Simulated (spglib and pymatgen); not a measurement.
MoCl₃: a form to analyse

```cif
data_Cl12Mo4
_chemical_formula_sum 'Mo4 Cl12'
_space_group_name_H-M_alt 'C2/m'
_space_group_IT_number 12
_space_group_name_Hall '-C 2y'
_cell_length_a 6.28236
_cell_length_b 10.03611
_cell_length_c 6.95978
_cell_angle_alpha 90.000
_cell_angle_beta 107.537
_cell_angle_gamma 90.000
loop_
_atom_site_label
_atom_site_type_symbol
_atom_site_symmetry_multiplicity
_atom_site_Wyckoff_symbol
_atom_site_fract_x
_atom_site_fract_y
_atom_site_fract_z
_atom_site_occupancy
Mo1 Mo 4 g 0.00000 0.14632 0.00000 1
Cl1 Cl 4 i 0.23185 0.00000 0.24912 1
Cl2 Cl 8 j 0.23733 0.32957 0.19853 1
```

Task: Which lines does a powder of this crystal give with Cu Kα radiation (λ = 1.54184 Å)?

Result: Simulated powder pattern, Cu Kα, λ = 1.54184 Å (kinematic, ideal powder, no thermal factors, no anomalous dispersion; the 30 strongest lines at most, above 1 %, up to 2θ = 90°):

| 2θ (°) | I/Imax (%) | hkl |
|---|---|---|
| 13.34 | 100 | (001) |
| 17.24 | 27 | (110) |
| 18.90 | 23 | (-1 1 1) |
| 22.21 | 6.1 | (021) |
| 24.49 | 9.7 | (111) |
| 28.77 | 9.3 | (-2 0 1) |
| 30.61 | 12 | (130) |
| 33.73 | 26 | (-2 0 2) |
| 35.35 | 44 | (131) |
| 35.79 | 3.6 | (040) |
| 35.80 | 7.0 | (112) |
| 37.93 | 3.2 | (-1 3 2) |
| 38.35 | 8.3 | (041) |
| 42.89 | 6.8 | (-2 0 3) |
| 44.22 | 12 | (132) |
| 45.31 | 5.4 | (042) |
| 46.35 | 3.8 | (-3 1 2) |
| 46.57 | 8.5 | (202) |
| 47.26 | 4.1 | (240) |
| 47.79 | 14 | (-1 3 3)+(150) |
| 51.48 | 14 | (-3 3 1) |
| 53.43 | 4.0 | (-3 3 2) |
| 53.44 | 4.9 | (330) |
| 54.89 | 4.7 | (060) |
| 55.38 | 3.5 | (004) |
| 57.05 | 3.6 | (-2 4 3) |
| 58.90 | 3.6 | (203) |
| 59.94 | 5.5 | (-1 3 4) |
| 61.96 | 4.0 | (400) |
| 66.00 | 4.7 | (-2 6 2)+(350) |

Coordinates from mp-22853 of the Materials Project (computed, not measured). (spglib and pymatgen; tolerance 0.01 Å.)
